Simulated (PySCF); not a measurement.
Gas-phase reaction: 2 MoF₆ + O₂ = 2 MoOF₄ + 2 F₂

Energies from PySCF, thermal terms from the rigid-rotor harmonic-oscillator model, ideal gas at 1 bar. † marks an energy on the PBE0/def2-TZVP geometry and frequencies. MP2 and CCSD(T) freeze the core. Open shells (unrestricted): O₂ (multiplicity 3); the rest are closed-shell singlets. B3LYP is the form with VWN-RPA correlation. Mo: scalar-relativistic def2 core potential, no spin-orbit coupling. MP2 isn't extrapolated to the basis-set limit; its ΔH°(298 K) is 459.7 kJ in def2-SVP and 454.0 kJ in def2-TZVPP. CCSD(T) isn't extrapolated to the basis-set limit. The harmonic model lacks anharmonicity and excited electronic states, which grow with temperature; levels with a mode under 35 cm⁻¹ are left out. Soft modes under 120 cm⁻¹ make the harmonic entropy rough for MoF₆, MoOF₄. Warning, large T1 diagnostic: MoF₆, MoOF₄ (CCSD(T)/def2-SVP†).

ΔH° and ΔS° at 298 K: B3LYP/def2-TZVP† 570 kJ, 170 J/K; CCSD(T)/def2-SVP† 494 kJ, 170 J/K; HF/def2-TZVP† 620 kJ, 170 J/K; M06-2X/def2-TZVP† 530 kJ, 170 J/K; MP2/def2-SVP† 460 kJ, 170 J/K; MP2/def2-TZVPP† 454 kJ, 170 J/K.

Q: With the heat capacities included, give log10 K (1 bar) at 1000, 1200, 1800, 2000, 2500 K from B3LYP/def2-TZVP†, CCSD(T)/def2-SVP†, HF/def2-TZVP†, M06-2X/def2-TZVP†, MP2/def2-SVP†, MP2/def2-TZVPP†.

A: 
```tsv
T (K)	B3LYP/def2-TZVP†	CCSD(T)/def2-SVP†	HF/def2-TZVP†	M06-2X/def2-TZVP†	MP2/def2-SVP†	MP2/def2-TZVPP†
1000	-21.2	-17.2	-23.8	-19.1	-15.5	-15.2
1200	-16.3	-13.0	-18.5	-14.6	-11.6	-11.3
1800	-8.3	-6.1	-9.7	-7.1	-5.1	-4.9
2000	-6.7	-4.7	-8.0	-5.6	-3.8	-3.7
2500	-3.8	-2.3	-4.9	-3.0	-1.5	-1.4
```
